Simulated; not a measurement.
This singlet lies 3.28 eV below the relaxed triplet at the level composite: frozen-core CCSD(T) with HF/cc-pV5Z and the correlation energy extrapolated as X^-3 from cc-pVQZ and cc-pV5Z, plus CCSDT(Q) minus CCSD(T) in cc-pVTZ // B3LYP-D3(BJ)/def2-TZVP.

A geometry relaxed with B3LYP-D3(BJ)/def2-TZVP, charge 0, multiplicity 1:

```xyz
2

F      0.8358     0.0000     0.0000
Al    -0.8358     0.0000     0.0000
```

**Question.** Write the SMILES of this molecule.

**Answer.** `[F][Al]`
